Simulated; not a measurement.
# Step by step: formation energy of MgO (wurtzite, P6₃mc) from the elements

This concerns the formation energy of MgO (wurtzite, P6₃mc) from the elements. Reaction: Mg (hcp) + 1/2 O2 (gas) → MgO (wurtzite). Negative: the products are lower in energy. The value is per atom of the solid.

MgO (wurtzite, P6₃mc), 4 atoms in the cell, strained: lattice held at the given values; this is a cell whose start was taken from, or built on, an entry of a structure database, and that this text hasn't matched to a measured one. Conventional cell: a = 3.3078 Å, b = 3.3078 Å, c = 4.9829 Å, α = 90.00°, β = 90.00°, γ = 120.00°.

Method: PAW, neutral cells at 0 K with nuclei at rest, on structures from PBE. The program runs with its default PAW set. Other levels take these structures. The lattices are those relaxed with PBE or held as stated, so at other levels the solids can be strained, which adds to the spread. A dispersion term (D3(BJ), or D4 for r2SCAN) was computed beside these levels and is taken off wherever the name lacks it. The PAW files were made for PBE and serve at the other functionals too. Space groups of crystals are read within 0.01 Å.

Total energies of the cells in eV, at zero smearing width. They compare only within one column; the weights balance every element.

| cell | atoms | weight | r2SCAN | RPBE |
|---|---|---|---|---|
| MgO (wurtzite) | 4 | +1 | -4996.21232 | -4996.96424 |
| Mg (hcp) | 2 | −1 | -3852.81142 | -3853.23886 |
| O2 (gas) | 2 | −1 | -1131.96020 | -1133.88935 |

r2SCAN: (-4996.21232) − (-3852.81142) − (-1131.96020) = -11.441 eV; dividing by 4 atoms gives -2.86 eV/atom.

RPBE: (-4996.96424) − (-3853.23886) − (-1133.88935) = -9.836 eV; dividing by 4 atoms gives -2.46 eV/atom.

What follows from the r2SCAN value: A formula unit of MgO has 2 atoms, so it forms with -2.8602 × 2 = -5.720 eV, or -551.9 kJ/mol at 96.485 kJ/mol per eV.
